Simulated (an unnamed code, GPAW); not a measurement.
**Ballistic transport through a Fe chain with two Ti atoms in line, from relaxation to T(E)**

Wanted: T(E) of a Fe chain with two Ti atoms in line at a relaxed geometry in two programs, beside the unrelaxed structure.

Program: GPAW 26.7.0 and the unnamed code. Level of theory: unnamed-code plane waves; relaxation of the junction with the lead ends held; PAW set soft_1, in the first sound run; inputs show where later runs differ. Results are calculated unless marked as measured.

This is a report of a sequence of runs, with most program output left out.

### Step 1. Set-up

The cell holds 14 atoms: 12 Fe and 2 Ti. Cell: a = 9.000 Å, b = 9.000 Å, c = 31.668 Å, α = 90.0°, β = 90.0°, γ = 90.0°. Regions: left lead, 6 atoms (6 Fe); channel, 2 atoms (2 Ti); right lead, 6 atoms (6 Fe). Vacuum lies along a and b. The structure is stacked along c, and the current runs across the ab planes.

### Step 2. Relaxation

Transmission follows bond lengths closely, so the atoms between the held lead ends are relaxed first, from a slightly shaken start that lets symmetry break.

input.yaml

```yaml
crystal:
  lattice:
    - [9.0, 0.0, 0.0]
    - [0.0, 9.0, 0.0]
    - [0.0, 0.0, 31.6678]
  atoms:
    - { symbol: Fe, position: [0.5, 0.5, 0.0356829335], spin: 3.0 }
    - { symbol: Fe, position: [0.5, 0.5, 0.1070488004], spin: 3.0 }
    - { symbol: Fe, position: [0.5, 0.5, 0.1784146673], spin: 3.0 }
    - { symbol: Fe, position: [0.5, 0.5, 0.2497805342], spin: 3.0 }
    - { symbol: Fe, position: [0.5023183992, 0.4967350861, 0.3196557794], spin: 3.0 }
    - { symbol: Fe, position: [0.4902500981, 0.4988225595, 0.3936941686], spin: 3.0 }
    - { symbol: Ti, position: [0.5001102421, 0.5017061468, 0.4646548591] }
    - { symbol: Ti, position: [0.4970595138, 0.5088409557, 0.5354837643] }
    - { symbol: Fe, position: [0.5012451769, 0.5091319361, 0.6073794968], spin: 3.0 }
    - { symbol: Fe, position: [0.5003809817, 0.4982937349, 0.6791705074], spin: 3.0 }
    - { symbol: Fe, position: [0.5, 0.5, 0.7502194658], spin: 3.0 }
    - { symbol: Fe, position: [0.5, 0.5, 0.8215853327], spin: 3.0 }
    - { symbol: Fe, position: [0.5, 0.5, 0.8929511996], spin: 3.0 }
    - { symbol: Fe, position: [0.5, 0.5, 0.9643170665], spin: 3.0 }
magnetization:
  spin_polarized: true
kpoints:
  mp_grid: { grid: [1, 1, 3] }
hamiltonian:
  xc: pbe
  pseudopotentials: { kind: paw, paw: { folder: soft_1 } }
scf:
  occupations: { method: fermi_dirac, width: 0.1 }
relax:
  f_tol: 0.03
  max_steps: 80
  constraints: [{ sites: [0, 1, 2, 3, 10, 11, 12, 13] }]
```

Launch:

```console
dft run input.yaml --threads 4 --pin off --max-ram 8192MiB --backend cpu --events-out ev --progress --plain --runs-dir out
```

Elapsed: 71 min, on 4 threads of Arm Neoverse V1, shared host; peak memory 5.7 GiB; 3.5 h of CPU time.

Step by step (22 of 31):

```tsv
step	energy less that of the first step (eV)	largest force component (eV/Å)
1	0.0000	0.4287
2	-0.0196	0.4022
4	-0.7947	4.7094
5	-1.7820	6.0415
7	-2.3716	3.9110
8	-3.0946	2.9508
10	-3.9719	1.4237
11	-4.0298	0.5989
12	-4.0373	0.0498
14	-4.0440	0.0311
15	-4.0446	0.0227
17	-4.0643	0.1128
18	-4.0753	0.0911
20	-4.0830	0.3336
21	-4.0871	0.1071
22	-4.0925	0.0195
24	-4.0939	0.0525
25	-4.0943	0.0516
27	-4.0957	0.0223
28	-4.0960	0.0309
30	-4.0963	0.0345
31	-4.0964	0.0125
```

The atoms that moved most (Å):

```tsv
atom	dx	dy	dz	length
Fe5	-0.556	-1.116	-0.464	1.330
Ti7	-0.353	-0.741	-0.839	1.173
Ti8	-0.288	-0.704	0.378	0.850
Fe6	-0.284	-0.769	-0.222	0.849
Fe9	-0.311	-0.661	-0.268	0.779
Fe10	-0.258	-0.453	0.099	0.531
```

This step gave:

```
free energy            : -58723.8951 eV
smearing term TS       : 0.7615 eV
magnetization          : 32.78 μB
absolute magnetization : 33.53 μB
symmetry operations    : 1
```

Site moment by atom:

```tsv
atom	site moment (μB)
Fe1	2.95
Fe2	2.96
Fe3	2.94
Fe4	2.80
Fe5	2.84
Fe6	-0.04
Ti7	0.02
Ti8	0.01
Fe9	-0.01
Fe10	2.95
Fe11	2.91
Fe12	2.94
Fe13	2.96
Fe14	2.95
```

The relaxation lowered the energy of the cell by 4.10 eV.

### Step 3. Plane-wave reference (PBE)

A plane-wave run comes first: its basis does not favour the atoms, so it serves as the reference for the orbital bases.

This step: unnamed-code plane waves; Landauer transmission by layers, zero bias; PAW set soft_1 (unnamed code).

input.yaml

```yaml
crystal:
  lattice:
    - [9.0, 0.0, 0.0]
    - [0.0, 9.0, 0.0]
    - [0.0, 0.0, 31.6678]
  atoms:
    - { symbol: Fe, position: [0.5, 0.5, 0.0356829335], spin: 3.0 }
    - { symbol: Fe, position: [0.5, 0.5, 0.1070488004], spin: 3.0 }
    - { symbol: Fe, position: [0.5, 0.5, 0.1784146673], spin: 3.0 }
    - { symbol: Fe, position: [0.5, 0.5, 0.2497805342], spin: 3.0 }
    - { symbol: Fe, position: [0.4405431442, 0.3727555322, 0.3050072152], spin: 3.0 }
    - { symbol: Fe, position: [0.4586545159, 0.4133845176, 0.3866967363], spin: 3.0 }
    - { symbol: Ti, position: [0.4609371049, 0.4193644556, 0.4381732807] }
    - { symbol: Ti, position: [0.4650082163, 0.4305870124, 0.5474061921] }
    - { symbol: Fe, position: [0.4667131792, 0.4356381518, 0.5989068709], spin: 3.0 }
    - { symbol: Fe, position: [0.4717379085, 0.4479553854, 0.6823053154], spin: 3.0 }
    - { symbol: Fe, position: [0.5, 0.5, 0.7502194658], spin: 3.0 }
    - { symbol: Fe, position: [0.5, 0.5, 0.8215853327], spin: 3.0 }
    - { symbol: Fe, position: [0.5, 0.5, 0.8929511996], spin: 3.0 }
    - { symbol: Fe, position: [0.5, 0.5, 0.9643170665], spin: 3.0 }
magnetization:
  spin_polarized: true
kpoints:
  mp_grid: { grid: [1, 1, 3] }
hamiltonian:
  xc: pbe
  pseudopotentials: { kind: paw, paw: { folder: soft_1 } }
scf:
  occupations: { method: fermi_dirac, width: 0.1 }
output:
  transmission:
    leads: [[0, 1]]
    e_range: [-2, 2]
    de: 0.025
    kmesh: [1, 1]
    reduced_basis: true
  write_potential: true
  write_density: true
  volumetric_format: npy
  elf: true
```

Elapsed: 22 min, on 4 threads; peak memory 5.9 GiB.

Numbers from this step:

| Quantity | Value |
| --- | --- |
| free energy | -58723.8952 eV |
| lead level | 0 eV from the Fermi level |
| transmission at the Fermi level, spin up | 0.4504 |
| transmission at the Fermi level, spin down | 0.6198 |
| lead channels, spin up | 1 |
| lead channels, spin down | 5 |
| step of the potential along the lead | 28 meV |
| offset of the lead | 0 Å |
| filling of the lead less its bulk value, in size | 19.3 meV |
| conductance | 0.5337 G₀ |

Each spin. Transmission, zone mean against energy, zero at the Fermi level:

```tsv
energy (eV)	T, spin up	T, spin down
-2.000	0.0813	0.131
-1.900	0.119	0.222
-1.800	0.159	0.344
-1.700	0.222	0.480
-1.600	0.328	0.606
-1.500	0.481	0.707
-1.400	0.647	0.785
-1.300	0.766	0.859
-1.200	0.826	0.853
-1.100	0.790	0.937
-1.050	0.994	0.875
-1.000	0.973	0.873
-0.900	0.965	0.882
-0.800	0.868	0.808
-0.700	0.761	0.820
-0.600	0.668	0.952
-0.500	0.594	0.978
-0.425	0.550	0.992
-0.400	0.538	0.535
-0.300	0.498	0.854
-0.200	0.472	0.781
-0.100	0.456	0.707
0.000	0.450	0.620
0.100	0.453	0.492
0.200	0.465	0.502
0.300	0.485	0.433
0.400	0.515	0.436
0.500	0.557	0.422
0.600	0.616	0.391
0.700	0.699	0.360
0.800	0.814	0.328
0.900	0.952	0.295
0.950	0.986	0.281
1.000	0.908	0.254
1.100	0.259	0.311
1.200	0.00777	0.367
1.300	0.344	0.417
1.400	0.409	0.485
1.500	0.486	0.591
1.600	0.650	1.14
1.625	1.79	1.83
1.700	0.637	0.893
1.800	0.733	0.207
1.900	0.834	0.696
2.000	0.925	0.842
```

Each spin. Table of open channels, zone mean by energy, zero at the Fermi level:

```tsv
energy (eV)	channels, spin up	channels, spin down
-2.000	2	1
-1.800	4	1
-1.600	4	1
-1.400	4	1
-1.200	4	3
-1.000	3	3
-0.800	1	3
-0.600	1	4
-0.400	1	2
-0.200	1	4
0.000	1	5
0.200	1	6
0.400	1	6
0.600	1	6
0.800	1	5
1.000	1	4
1.200	1	4
1.400	3	4
1.600	3	4
1.800	3	2
2.000	3	3
```

At 0.0000 eV from the Fermi level; k in fractions of b1, b2; points that symmetry leaves. k resolved, by row:

```tsv
spin	k1	k2	weight	t_junction_0	channels_crystal_0
up	0	0	1	0.4504	1
dn	0	0	1	0.6198	5
```

Crystal 0, spin up, k parallel (0, 0); distinct values, listed up to 1.5 1/Å. The Im kz of the slowest decaying states by energy, zero at the Fermi level:

```tsv
energy (eV)	decay 1 (Å⁻¹)	decay 2 (Å⁻¹)	decay 3 (Å⁻¹)	decay 4 (Å⁻¹)
-2.000	9.2e-4	0.751	0.849	1.15
-1.800	0.853	0.933	1.13	1.13
-1.600	0.934	1.00	1.11	1.12
-1.400	1.00	1.06	1.10	1.10
-1.200	1.06	1.08	1.08	1.11
-1.000	0.189	1.06	1.06	1.10
-0.800	0.149	0.161	0.314	1.04
-0.600	0.213	0.220	0.398	1.02
-0.400	0.249	0.254	0.464	1.00
-0.200	0.270	0.274	0.519	0.988
0.000	0.280	0.283	0.565	0.966
0.200	0.279	0.282	0.606	0.938
0.400	0.269	0.271	0.642	0.908
0.600	0.248	0.250	0.675	0.878
0.800	0.214	0.215	0.705	0.847
1.000	0.160	0.162	0.732	0.814
1.200	0.0399	0.0424	0.756	0.780
1.400	0.744	0.779	0.881	0.883
1.600	0.707	0.801	0.865	0.869
1.800	0.667	0.821	0.833	0.857
2.000	0.625	0.800	0.839	0.843
```

Crystal 0, spin up, k parallel (0, 0). The Re kz of states that move upwards by energy, zero at the Fermi level:

```tsv
energy (eV)	channel 1 (Å⁻¹)	channel 2 (Å⁻¹)	channel 3 (Å⁻¹)	channel 4 (Å⁻¹)
-2.0000	-0.507	0.840	-	-
-1.7500	-0.423	-0.415	0.600	0.922
-1.5000	-0.331	-0.323	0.669	1.03
-1.2500	-0.230	-0.219	0.724	1.17
-1.0000	-0.0835	-0.0541	0.772	-
-0.7500	0.814	-	-	-
-0.5000	0.852	-	-	-
-0.2500	0.887	-	-	-
0.0000	0.921	-	-	-
0.2500	0.953	-	-	-
0.5000	0.984	-	-	-
0.7500	1.01	-	-	-
1.0000	1.04	-	-	-
1.2500	0.0697	0.0709	1.07	-
1.5000	0.203	0.203	1.10	-
1.7500	0.287	0.287	1.13	-
2.0000	0.357	0.357	1.16	-
```

Crystal 0, spin dn, k parallel (0, 0); distinct values, listed up to 1.5 1/Å. Im kz of the slowest decaying states against energy, zero at the Fermi level:

```tsv
energy (eV)	decay 1 (Å⁻¹)	decay 2 (Å⁻¹)	decay 3 (Å⁻¹)	decay 4 (Å⁻¹)
-2.000	0.540	0.543	0.676	1.08
-1.800	0.464	0.467	0.627	1.04
-1.600	0.369	0.373	0.572	0.991
-1.400	0.235	0.241	0.511	0.939
-1.200	0.440	0.881	0.951	1.05
-1.000	0.352	0.814	0.894	1.03
-0.800	0.229	0.735	0.829	1.00
-0.600	0.637	0.753	0.977	0.979
-0.400	0.00154	0.508	0.660	0.951
-0.200	0.302	0.541	0.925	0.926
0.000	0.365	0.897	0.899	0.982
0.200	0.870	0.871	0.953	1.10
0.400	0.842	0.844	0.924	1.07
0.600	0.814	0.816	0.894	1.04
0.800	0.260	0.786	0.788	0.863
1.000	0.0921	0.482	0.759	0.761
1.200	0.422	0.614	0.732	0.734
1.400	0.571	0.708	0.710	0.712
1.600	0.677	0.685	0.688	0.725
1.800	0.0133	0.0168	0.666	0.669
2.000	0.199	0.645	0.652	0.654
```

Crystal 0, spin dn, k parallel (0, 0). Table of Re kz of states that move upwards by energy, zero at the Fermi level:

```tsv
energy (eV)	channel 1 (Å⁻¹)	channel 2 (Å⁻¹)	channel 3 (Å⁻¹)	channel 4 (Å⁻¹)	channel 5 (Å⁻¹)	channel 6 (Å⁻¹)
-2.0000	0.508	-	-	-	-	-
-1.7500	0.555	-	-	-	-	-
-1.5000	0.598	-	-	-	-	-
-1.2500	-1.32	-1.30	0.639	-	-	-
-1.0000	-1.06	-1.05	0.678	-	-	-
-0.7500	-0.916	-0.913	0.716	-	-	-
-0.5000	-0.805	-0.802	0.243	0.752	-	-
-0.2500	-0.707	-0.704	0.396	0.787	-	-
0.0000	-0.616	-0.614	0.318	0.510	0.821	-
0.2500	-0.530	-0.528	0.315	0.606	0.631	0.855
0.5000	-0.446	-0.444	0.624	0.697	0.888	0.906
0.7500	-0.363	-0.361	0.783	0.893	0.921	-
1.0000	-0.279	-0.277	0.868	0.956	-	-
1.2500	-0.193	-0.192	0.948	1.00	-	-
1.5000	-0.105	-0.104	1.000	1.09	-	-
1.7500	-0.00899	-0.00324	1.04	1.24	-	-
2.0000	0.0699	0.0713	1.07	-	-	-
```

The electrostatic potential energy of an electron (with the applied field's), less the Fermi level, planar mean oscillates, so the rows of the table below give means over windows of 2.2 Å about each position, cut where the curve ends. Its maxima inside the range that stand out by 2 % of the span (Å: eV): 2.2: 3.71, 4.5: 3.68, 6.7: 3.65, 8.8: 3.00, 11.0: 3.59, 13.0: 2.61, 15.5: 3.31, 18.2: 2.65, 20.2: 3.66, 22.7: 3.59, 24.9: 3.69, 27.1: 3.71, 29.5: 3.72. Its minima: 1.2: 2.18, 3.4: 2.18, 5.7: 2.12, 7.9: 2.07, 9.7: 1.94, 12.3: 2.01, 13.9: 1.60, 17.3: 1.61, 18.9: 2.05, 21.6: 2.02, 23.8: 2.18, 25.9: 2.16, 28.3: 2.19, 30.5: 2.18.

Table of electrostatic potential energy of an electron (with the applied field's), less the Fermi level, planar mean by z; means over each step:

```tsv
z (Å)	electrostatic potential energy of an electron (with the applied field's), less the Fermi level, planar mean (eV)
1.10	2.94
3.30	2.94
5.50	2.89
7.70	2.79
9.90	2.69
12.10	2.61
14.30	2.30
16.50	2.53
18.70	2.40
20.90	2.94
23.10	2.87
25.30	2.95
27.50	2.98
29.70	2.99
```

The valence density, planar mean (density) oscillates, so the rows of the table below give means over windows of 1 Å about each position, cut where the curve ends. Its maxima inside the range that stand out by 2 % of the span (Å: e/Å³): 1.2: 0.228, 3.4: 0.230, 5.7: 0.224, 7.9: 0.234, 9.7: 0.233, 12.3: 0.235, 13.9: 0.138, 17.3: 0.138, 18.9: 0.237, 21.6: 0.226, 23.8: 0.232, 25.9: 0.224, 28.3: 0.230, 30.5: 0.228. Its minima: 2.2: 0.0178, 4.5: 0.0177, 6.7: 0.0178, 8.8: 0.0298, 11.0: 0.0122, 13.0: 0.0421, 15.5: 0.00763, 18.2: 0.0422, 20.2: 0.0117, 22.7: 0.0201, 24.9: 0.0175, 27.1: 0.0177, 29.5: 0.0178.

Valence density, planar mean against z; means over each step:

```tsv
z (Å)	density (e/Å³)	rho spin (e/Å³)
0	0.0240	0.00265
1	0.154	0.0348
2	0.0358	0.00486
3	0.119	0.0259
4	0.0742	0.0148
5	0.0672	0.0128
6	0.125	0.0279
7	0.0323	0.00454
8	0.161	0.0331
9	0.0740	0.0128
10	0.127	0.0277
11	0.0148	6.6e-4
12	0.144	-7.8e-4
13	0.0747	-6.5e-5
14	0.104	4.2e-4
15	0.0130	6.0e-5
16	0.00933	-8.0e-5
17	0.0862	6.4e-5
18	0.0703	6.0e-6
19	0.165	-3.4e-4
20	0.0184	9.9e-5
21	0.0728	0.0162
22	0.118	0.0252
23	0.0510	0.00757
24	0.143	0.0315
25	0.0253	0.00299
26	0.159	0.0360
27	0.0277	0.00320
28	0.137	0.0307
29	0.0549	0.00977
30	0.0886	0.0182
31	0.104	0.0225
```

Spin density in the cb plane at fractional x = 0.459, with atoms of Fe and Ti within 0.2 Å of it.

Ten even steps from '0' (-0.1 e/Å³) to '9' (4.0 e/Å³), each cell a mean:
```
00000000000000000000000000000000000000000000
00000000000000000000000000000000000000000000
00000000000000000000000000000000000000000000
00000000000000000000000000000000000000000000
00000000000000000000000000000000000000000000
00000000000000000000000000000000000000000000
00000000000000000000000000000000000000000000
00000000000000000000000000000000000000000000
00000000000000000000000000000000000000000000
00000000000000000000000000000000000000000000
02210001210000000000000000000000000000000000
15610004620000000000000000000000000000000000
03410003410000000000000000000000000000000000
01100000100023100000000000000000000000000000
00000000000179300000000000000000000000000000
00000000000167200000000000000000000000000000
00000000000011000000000000000000000000000000
00000000000000000000000000000000000000000000
00000000000000000000000000000000000000000000
00000000000000000000000000000000000000000000
00000000000000000000000000000000000000000000
00000000000000000000000000000000000000000000
00000000000000000000000000000000000000000000
00000000000000000000000000000000000000000000
```
Columns run along c (16.0 Å, from fractional 0.16 to 0.67 of the cell), rows up along b (9.0 Å). Atoms in or near the plane, at fractional coordinates: Fe at (0.31, 0.37), Fe at (0.39, 0.41), Ti at (0.44, 0.42), Ti at (0.55, 0.43), Fe at (0.60, 0.44).

Electrostatic potential energy in the cb plane at fractional x = 0.459, with atoms of Fe and Ti within 0.2 Å of it. With pseudopotentials it is smooth inside the atoms' cores, unlike the true potential.

Values in eV, 13 rows by 16 columns, each cell a mean:
```
  2   2   2   1   1   1   1   1   1   1   1   1   1   1   1   2
  2   2   2   1   1   1   1   1   1   1   1   1   1   1   1   2
  2   2   1   1   1   2   1   1   1   1   1   1   1   1   2   2
  1   1   1   1   1   2   2   1   1   1   1   1   1   1   1   2
 -2  -1  -2  -2   1   2   1   1   0   0   1   0   0   1   1   1
-27 -14 -19 -22   0   1   0  -2  -4  -4   0  -2  -7  -4  -4   0
-42 -24 -32 -36  -9  -4  -9 -30 -26 -25  -2 -11 -36 -32 -35  -5
-17  -8 -11 -15 -40 -25 -21 -48 -43 -36  -3 -15 -43 -43 -42  -6
  0   0   1  -3 -41 -25  -9 -29 -21 -20  -2  -6 -21 -13 -13  -1
  1   2   2   0  -9  -5   0  -1  -2  -3   0  -1  -2   0   0   1
  2   2   2   1   0   0   1   1   1   0   1   1   0   1   1   1
  2   2   2   1   1   1   1   1   1   1   1   1   1   1   1   2
  2   2   2   1   1   1   1   1   1   1   1   1   1   1   1   2
```
Columns run along c (16.0 Å, from fractional 0.16 to 0.67 of the cell; values clipped at the 3rd and 97th percentile), rows up along b (9.0 Å). Atoms in or near the plane, at fractional coordinates: Fe at (0.31, 0.37), Fe at (0.39, 0.41), Ti at (0.44, 0.42), Ti at (0.55, 0.43), Fe at (0.60, 0.44).

Valence density in the cb plane at fractional x = 0.459, with atoms of Fe and Ti within 0.2 Å of it. It is the smooth field of the valence electrons, not physical close to the nuclei.

Ten steps, logarithmic in the rise over the least value, from '0' (0 e/Å³) to '9' (24 e/Å³), each cell a mean:
```
00000000000000000000000000000000000000000000
00000000000000000000000000000000000000000000
00000000000000000000000000000000000000000000
00000000000000000000000000000000000000000000
00000000000000000000000000000000000000000000
00000000000000000000000000000000000000000000
00000000000000000000000000000000000000000000
00000000000000000000000000000000000000000000
00000000000000000000000000000000000000000000
12211112211000000000000000000000000000000000
36642135652100000000111110000000011111111000
58862247863111000012322233200000244333553111
47752236763233211136763566410001467646985212
24421123432467521259985687521001478757996212
11110011112599731258974677520001367645774111
00000000012589731125643344210000133322331100
00000000001245311011111111000000001111100000
00000000000011100000000000000000000000000000
00000000000000000000000000000000000000000000
00000000000000000000000000000000000000000000
00000000000000000000000000000000000000000000
00000000000000000000000000000000000000000000
00000000000000000000000000000000000000000000
00000000000000000000000000000000000000000000
```
Columns run along c (16.0 Å, from fractional 0.16 to 0.67 of the cell), rows up along b (9.0 Å). Atoms in or near the plane, at fractional coordinates: Fe at (0.31, 0.37), Fe at (0.39, 0.41), Ti at (0.44, 0.42), Ti at (0.55, 0.43), Fe at (0.60, 0.44).

The largest of the program's own error estimates on the conductance is 5.9 %. T at the Fermi level is 0.535; the potential still steps by 28 meV from one lead period to the next, more than the program accepts for a lead, so the cell is too short for a firm reference, and the program's own error estimates apply.

(Part 1 of 2 ends here.)

[Logs are printed without paths, hosts, clocks, repeated set-up lines and the standing remarks that a program may print on its own settings, such as how far it seeks lower states.]

[Hosts, paths, dates, database ids (printed as entryN), source tags and the programs' standing remarks are cut or masked in the printed files.]
